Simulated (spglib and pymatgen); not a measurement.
SrGePbO$_{4}$: one structure

An unreduced description of a crystal follows.

```cif
data_Ge4O16Pb4Sr4
_chemical_formula_sum 'Ge4 O16 Pb4 Sr4'
_space_group_name_H-M_alt 'P 1'
_space_group_IT_number 1
_cell_length_a 13.89768
_cell_length_b 12.50265
_cell_length_c 7.41987
_cell_angle_alpha 126.403
_cell_angle_beta 122.269
_cell_angle_gamma 25.892
loop_
_space_group_symop_operation_xyz
  'x, y, z'
loop_
_atom_site_label
_atom_site_type_symbol
_atom_site_fract_x
_atom_site_fract_y
_atom_site_fract_z
_atom_site_occupancy
Ge1 Ge 0.75368 0.04581 0.95054 1
Ge2 Ge 0.20566 0.09383 0.37528 1
Ge3 Ge 0.70566 0.41941 0.77612 1
Ge4 Ge 0.25368 0.37139 0.20086 1
O1 O 0.44119 0.96378 0.50586 1
O2 O 0.18484 0.59645 0.45589 1
O3 O 0.01815 0.50144 0.12048 1
O4 O 0.83494 0.92645 0.13825 1
O5 O 0.94119 0.07840 0.64554 1
O6 O 0.47797 0.56022 0.60018 1
O7 O 0.12440 0.13699 0.11137 1
O8 O 0.27450 0.86877 0.31787 1
O9 O 0.33494 0.32823 0.01315 1
O10 O 0.97797 0.40840 0.55122 1
O11 O 0.98137 0.90500 0.94836 1
O12 O 0.48137 0.05682 0.20304 1
O13 O 0.77450 0.50679 0.83353 1
O14 O 0.68484 0.95843 0.69551 1
O15 O 0.51815 0.38682 0.03092 1
O16 O 0.62440 0.53877 0.04003 1
Pb1 Pb 0.66403 0.45713 0.29633 1
Pb2 Pb 0.29531 0.32585 0.67283 1
Pb3 Pb 0.16403 0.13937 0.85507 1
Pb4 Pb 0.79531 0.00809 0.47857 1
Sr1 Sr 0.71065 0.79267 0.86785 1
Sr2 Sr 0.74869 0.67255 0.28577 1
Sr3 Sr 0.24869 0.75463 0.86563 1
Sr4 Sr 0.21065 0.71059 0.28355 1
```

Q: Find the space group, the conventional cell and the occupied Wyckoff positions.

A: Orthorhombic, point group 222, Pearson symbol oP28; the primitive cell holds 28 atoms. Sites, in one of the equivalent choices of origin:

Space group P2₁2₁2₁ (No. 19); a = 6.069 Å, b = 7.420 Å, c = 10.063 Å, α = β = γ = 90.00°

```
atom  site  symmetry       x       y       z
----  ----  --------  ------  ------  ------
Sr      4a         1  0.0190  0.2511  0.2910
Ge      4a         1  0.4760  0.4624  0.4128
Pb      4a         1  0.0656  0.0617  0.9089
O       4a         1  0.0448  0.9388  0.4310
O       4a         1  0.7517  0.0514  0.1741
O       4a         1  0.3947  0.2366  0.4509
O       4a         1  0.2115  0.0125  0.6927
```

Structure: Materials Project mp-1192743, relaxed with DFT. Analysis: spglib and pymatgen, 0.01 Å.
